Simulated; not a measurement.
Dissociation curve of CH2F2, SMILES FCF, singlet. The C1–F5 bond (C1 also carries F, H, H; F5 carries nothing else) is varied alone, starting from the PBE0/def2-TZVP optimised geometry.

Method: FIC MRCISD+Q on CASSCF(2,2)/cc-pVTZ, frozen core.

### Question
Relative to R = 1.35 Å, what are the energies at R = 1.15, 3.31, 3.58, 4.75 Å?

### Answer
122.9 kJ/mol at 1.15 Å, 507.5 kJ/mol at 3.31 Å, 510.8 kJ/mol at 3.58 Å, 513.5 kJ/mol at 4.75 Å.
